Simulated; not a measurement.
## Several settings converged on Ni3Al (P4mm, 4 atoms in the cell)

```
CELL_PARAMETERS angstrom
      3.58785     0.00000     0.00000
      0.00000     3.58785     0.00000
      0.00000     0.00000     3.58785
ATOMIC_POSITIONS crystal
  Al 0.00000 0.00000 0.01394
  Ni 0.00000 0.50000 0.50000
  Ni 0.50000 0.00000 0.50000
  Ni 0.50000 0.50000 0.00000
```
Moments meant for the start (each program seeds them in its own way; μB, in the order of the atoms Al Ni Ni Ni): 0.0 0.5 0.5 0.5.

Base method: PBE, PAW files (plane waves).

Base settings: basis.ecutwfc = 420 eV; kpoints.mp_grid.grid = 7 7 7; hamiltonian.xc = pbe; hamiltonian.pseudopotentials = {kind: paw} (the program's default PAW files); magnetization.spin_polarized = true; scf.occupations.method = gaussian; scf.occupations.width = 0.1 eV.

The count of work is k-points × plane waves × bands × iterations; it is no time. Core times come from one kind of shared machine, to one figure; runs under 30 s give none.

**The cutoff for other potential files**

Level: DFT, PBE, plane waves, norm-conserving files (source: dft).

In this ladder: hamiltonian.pseudopotentials = {kind: nc, source: dft}.

The second cell is the first with its lattice scaled by 0.98.

The mesh stays at the base's, so the ladder's end is converged at best in this setting alone.

The first pressure column holds the program's estimate of the finite-basis (Pulay) stress, which hides part of the cutoff error; the other is without it.

```tsv
basis.ecutwfc	free energy less the last step's (meV/atom)	energy of the compressed cell less the first (meV/atom)	pressure (GPa)	pressure without the Pulay estimate (GPa)	largest difference of a force vector from the last step's (eV/Å)	count of work / last	core time / last (rough)
630 eV	50815.38	-413.85	-48.03	-2204.99	0.051	0.13	–
770 eV	15132.99	-99.28	-14.43	-1061.73	0.026	0.15	–
980 eV	1319.92	18.91	-2.11	-166.88	0.002	0.21	0.2
1190 eV	41.44	10.51	-3.15	-12.25	0.000	0.28	–
1400 eV	0.69	10.77	-2.99	-3.04	0.000	0.35	0.4
1680 eV	0.35	10.76	-3.00	-3.00	0.000	0.46	0.5
2100 eV	0.18	10.76	-3.00	-3.01	0.000	0.65	0.7
2800 eV	0.00	10.76	-3.00	-3.00	0.000	1.0	1
```

Coarsest basis.ecutwfc that holds the free energy within 5 meV/atom of the last step, with all finer ones: 1400 eV, at 0.35 of the last step's count of work and about 0.4 of the last step's time; the step before is off by 41 meV/atom.

Coarsest basis.ecutwfc that holds the pressure within 1 GPa of the last step, with all finer ones: 980 eV, at 0.21 of the last step's count of work and about 0.2 of the last step's time; the step before is off by 11 GPa.

Coarsest basis.ecutwfc that holds the energy of the compressed cell less the first within 0.5 meV/atom of the last step, with all finer ones: 1190 eV, at 0.28 of the last step's count of work; the step before is off by 8.2 meV/atom.

The energy difference between the two cells stays within 1 meV/atom of the last step's from 1190 eV on, the total only from 1400 eV on: much of the error is common to both cells and cancels.

At the lowest cutoff the pressure without the Pulay estimate lies 2200 GPa under the last step's, the usual sign of Pulay stress in an incomplete plane-wave basis.

**The relaxed cell against the cutoff**

On Ni₃Al (Pm-3m, 4 atoms in the cell): atoms on their sites.

In this ladder: relax = cell and atoms.

The mesh stays at the base's, so the ladder's end is converged at best in this setting alone.

| basis.ecutwfc | relaxed volume (Å³/atom) | relaxation steps |
|---|---|---|
| 295 eV | 11.600 | 14 |
| 355 eV | 11.353 | 6 |
| 420 eV | 11.343 | 6 |
| 505 eV | 11.338 | 4 |
| 630 eV | 11.339 | 5 |
| 840 eV | 11.338 | 5 |

Coarsest basis.ecutwfc that holds the relaxed volume within 0.011 Å³/atom of the last step, with all finer ones: 420 eV; the step before is off by 0.015 Å³/atom.

At the lowest cutoff the cell relaxes to a volume 2.3 % larger than at the highest. The program relaxes on a stress corrected for the finite basis.

On the base run: the starting cell has typed, rounded lattice constants, without a prior relaxation at this level. Its lattice was rescaled by up to half a per cent. One atom was moved a little off its site on purpose. The magnetic order is the one reached from the typed start; others were not searched systematically.

Keys are those of the program.
